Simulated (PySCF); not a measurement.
Gas-phase reaction: SiH2F + SiF4 ⇌ 2 SiHF + 3 F

Method: PySCF energies plus ideal-gas RRHO corrections (1 bar). † marks an energy on the PBE0/def2-TZVP geometry and frequencies; other levels use their own. MP2 and CCSD(T) freeze the core. 6-31G* has spherical d functions here. Open shells (unrestricted): SiH2F (multiplicity 2), F (multiplicity 2); the rest are closed-shell singlets. Spin-orbit splitting is ignored; it lowers the true energy and changes the entropy of F. SiH2F, SiHF: computed as isolated molecules; such fragments, hydroxides, amides, oligomers or adducts are transient or little studied in the gas. MP2 isn't extrapolated to the basis-set limit. CCSD(T) isn't extrapolated to the basis-set limit.

| level | ΔH°(298 K), kJ |
|---|---|
| BLYP/def2-TZVP† | 1655 |
| CCSD(T)/def2-SVP† | 1545 |
| HF/6-31G* | 1321 |
| MP2/def2-TZVPP† | 1795 |
| PBE0/def2-QZVP† | [?] |
| PBE0/def2-SVP† | [?] |
| PBE0/def2-TZVP | [?] |
| LDA/def2-TZVP† | 1959 |
| ωB97X-V/def2-TZVP† | [?] |

### Question
Fill in the missing entries.

### Answer

- PBE0/def2-QZVP†, ΔH°(298 K), kJ: 1691
- PBE0/def2-SVP†, ΔH°(298 K), kJ: 1621
- PBE0/def2-TZVP, ΔH°(298 K), kJ: 1683
- ωB97X-V/def2-TZVP†, ΔH°(298 K), kJ: 1698
